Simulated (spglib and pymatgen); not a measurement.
```
CELL_PARAMETERS angstrom
     -4.88682     4.88682     4.88682
      4.88682    -4.88682     4.88682
      4.88682     4.88682    -4.88682
ATOMIC_POSITIONS crystal
  Lu 0.87500 0.25000 0.12500
  Lu 0.75000 0.37500 0.62500
  Lu 0.62500 0.75000 0.37500
  Lu 0.25000 0.12500 0.87500
  Lu 0.12500 0.87500 0.25000
  Lu 0.37500 0.62500 0.75000
  Sb 0.67850 0.50000 0.00000
  Sb 0.50000 0.00000 0.17850
  Sb 0.00000 0.67850 0.50000
  Sb 0.32150 0.32150 0.32150
  Sb 0.82150 0.82150 0.82150
  Sb 0.00000 0.17850 0.50000
  Sb 0.50000 0.00000 0.67850
  Sb 0.17850 0.50000 0.00000
  Au 0.37500 0.25000 0.62500
  Au 0.75000 0.87500 0.12500
  Au 0.12500 0.75000 0.87500
  Au 0.25000 0.62500 0.37500
  Au 0.62500 0.37500 0.25000
  Au 0.87500 0.12500 0.75000
```

Problem. Compute the reciprocal basis b1, b2, b3 (a_i·b_j = 2π δ_ij).

Solution. rows in 1/Å:
```
0.0000  0.6429  0.6429
0.6429  0.0000  0.6429
0.6429  0.6429  0.0000
```

Zone volume 0.5314 Å⁻³.

Problem. How many irreducible k-points remain of a Γ-centred 5×5×5 mesh, with time reversal?

Solution. 10 of 125.

Problem. Give a standard band path and its points in this reciprocal basis.

Solution. Several could match; the one computed here: the path of Hinuma et al. (seekpath, lattice type cI1): Γ–H, H–N, N–Γ, Γ–P, P–H, P–N.

```csv
point,k1,k2,k3
Γ,0.0000,0.0000,0.0000
H,0.5000,-0.5000,0.5000
N,0.0000,0.0000,0.5000
P,0.2500,0.2500,0.2500
```

Structure: Materials Project mp-1189199, relaxed with DFT. Analysis: spglib and pymatgen, 0.01 Å.
